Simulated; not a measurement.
The crystal is MoSO (2H monolayer (Janus)).

The cell holds 3 atoms: 1 Mo, 1 O and 1 S. Cell: a = 3.000 Å, b = 3.000 Å, c = 28.800 Å, α = 90.0°, β = 90.0°, γ = 120.0°. Vacuum lies along c.

```
Mo O S
1.0
     3.00001    0.00000    0.00000
    -1.50001    2.59809    0.00000
     0.00000    0.00000   28.80000
Mo O S
1 1 1
Cartesian
  0.0000 1.7321 14.6400
  1.5000 0.8660 15.7888
  1.5000 0.8660 13.0112
```

The structure was relaxed with PBE. The runs that relaxed it are not among those shown.

Gaps computed with an electronic-structure code without a self-energy: PBE 1.09 eV, r2SCAN 1.18 eV and HSE06 1.63 eV.

What gap should G0W0 on PBE give (6×6×1 mesh, 435 empty bands, screening to 90 eV, PAW set soft_1 files)?

About 1.88 eV: on its mesh the run moves the gap from 1.09 eV by +0.79 eV. Among the scalar-relativistic levels given, HSE06 is nearest (−0.25 eV). Bands and cutoff are finite, so the gap is not at the basis limit. The miss can reach some tenths of an eV and take either sign; the mesh is an error of its own. The mesh in the plane is coarse for a sheet; gap and any exciton binding can still move on denser ones. The many-body steps are scalar-relativistic: spin-orbit coupling is not in them.

Wall times in the study that this comes from, which may hold more runs than are used here (MoSO, 3 atoms), all on 4 threads of Arm Neoverse V2, shared host:

| run | level | k-mesh | cutoff | empty bands | screening cutoff | frequencies | wall time |
| --- | --- | --- | --- | --- | --- | --- | --- |
| SCF and bands | PBE | 9×9×1 | 420 eV | – | – | – | 4 s |
| G0W0 | PBE | 6×6×1 | 420 eV | 435 | 90 eV | contour deformation | 2.7 min |
| SCF and bands | HSE06 | 6×6×1 | 420 eV | – | – | – | 32 s |
| SCF and bands | r2SCAN | 9×9×1 | 500 eV | – | – | – | 5.8 s |

[Paths, hosts, dates, memory and timing lines, banners, echoed tables and standing remarks are left out of the program output.]

[Logs are printed without paths, hosts, clocks, repeated set-up lines and the standing remarks that a program may print on its own settings, such as how far it seeks lower states.]

[Runs of the session that timed out or met a known fault of the program may be left out.]

[Cells called generated may have been cut or substituted from an entry of the Crystallography Open Database or the Materials Project.]

[Hosts, paths, dates, database ids (printed as entryN), source tags and the programs' standing remarks are cut or masked in the printed files.]
